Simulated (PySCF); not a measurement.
C₂H₃BO₃. Atoms are numbered in the order given.

```xyz
9

O      1.3049     1.6101     0.0000
C      0.4217     0.8035     0.0000
C     -1.1146     0.9269     0.0000
O     -1.2705    -0.5094     0.0000
B      0.0716    -0.7886     0.0000
O      0.6287    -2.0050     0.0000
H     -1.5482     1.3885     0.9027
H     -1.5482     1.3885    -0.9027
H      1.5905    -1.9828     0.0000
```

Geometry optimised at PBE0-D3(BJ)/def2-SVP. The structure was generated by enumeration, and PubChem lists no compound with its InChIKey, so it may never have been made. Other conformers were not sampled.

These are PBE/def2-TZVP (PySCF) values and carry that method's errors.

Symmetry labels are those of the subgroup Cs that the program uses (full group Cs).

Computed valence orbital energies around the gap with their symmetry:
```csv
orbital,symmetry,energy (eV)
HOMO−7,A',-11.56
HOMO−6,A',-10.77
HOMO−5,A',-9.85
HOMO−4,A",-9.73
HOMO−3,A",-9.56
HOMO−2,A',-8.43
HOMO−1,A",-7.64
HOMO,A',-5.69
LUMO,A",-3.01
LUMO+1,A',-0.33
LUMO+2,A',0.67
LUMO+3,A',0.85
```
